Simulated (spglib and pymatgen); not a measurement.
Simulated powder pattern, Fe Kα, λ = 1.93735 Å (kinematic, ideal powder, no thermal factors, no anomalous dispersion; the 14 strongest lines at most, above 1 %, up to 2θ = 90°):

```csv
2θ (°),I/Imax (%)
28.21,8.8
28.74,20
40.71,100
41.09,52
50.59,28
58.34,16
59.51,14
59.52,15
73.83,19
74.61,21
74.61,20
88.15,9.0
88.16,9.5
89.16,8.7
```

Problem. Pick the candidate that matches the pattern.
A. BaTb2PdO5, P4/mbm (No. 127), a = b = 6.6117 Å, c = 5.9317 Å, α = β = γ = 90.00°
B. BaYMn2O5, P4/nmm, origin choice 1 (No. 129), a = b = 5.6162 Å, c = 7.8015 Å, α = β = γ = 90.00°
C. BaTbMn2O6, Cmmm (No. 65), a = 7.8060 Å, b = 7.9497 Å, c = 7.8075 Å, α = β = γ = 90.00°
D. Ba3Tb2WO9, P-1 (No. 2), a = 6.1178 Å, b = 8.6672 Å, c = 10.5806 Å, α = 65.90°, β = 73.23°, γ = 89.72°

Solution. C, BaTbMn2O6, Cmmm (No. 65), a = 7.8060 Å, b = 7.9497 Å, c = 7.8075 Å, α = β = γ = 90.00°

Other candidates: BaTb2PdO5, DFT-relaxed, Materials Project mp-9760; Ba3Tb2WO9, DFT-relaxed, Materials Project mp-1228418; BaYMn2O5, DFT-relaxed, Materials Project mp-1182186.

Coordinates from mp-558858 of the Materials Project (computed, not measured). Analysis: spglib and pymatgen, 0.01 Å.
